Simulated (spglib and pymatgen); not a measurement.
Simulated powder pattern, Fe Kα, λ = 1.93735 Å (kinematic, ideal powder, no thermal factors, no anomalous dispersion; the 14 strongest lines at most, above 1 %, up to 2θ = 90°):

```
2θ (°)  I/Imax (%)
------  ----------
23.37          4.6
25.72           10
35.02           12
45.35           26
47.78           27
51.62          100
52.86          2.2
55.05          2.9
58.55          2.2
67.99           17
72.14          1.6
74.00          1.7
77.02          2.5
83.77           18
```

Task: To which candidate does the pattern belong?
A. MgAu5, P-62m (No. 189), a = b = 5.0260 Å, c = 4.7834 Å, α = β = 90.00°, γ = 120.00°
B. MgAu3, Cmcm (No. 63), a = 5.7582 Å, b = 20.1546 Å, c = 9.5199 Å, α = β = γ = 90.00°
C. MgS, P6₃mc (No. 186), a = b = 4.0346 Å, c = 6.4323 Å, α = β = 90.00°, γ = 120.00°
D. MgAu3, P6₃/mmc (No. 194), a = b = 5.7888 Å, c = 4.7757 Å, α = β = 90.00°, γ = 120.00°

Result: A, MgAu5, P-62m (No. 189), a = b = 5.0260 Å, c = 4.7834 Å, α = β = 90.00°, γ = 120.00°

Other candidates: MgS, DFT-relaxed, Materials Project mp-1185942; MgAu3, DFT-relaxed, Materials Project mp-30408; MgAu3, DFT-relaxed, Materials Project mp-864935.

Coordinates from mp-1185852 of the Materials Project (computed, not measured). Worked out with spglib and pymatgen to 0.01 Å.
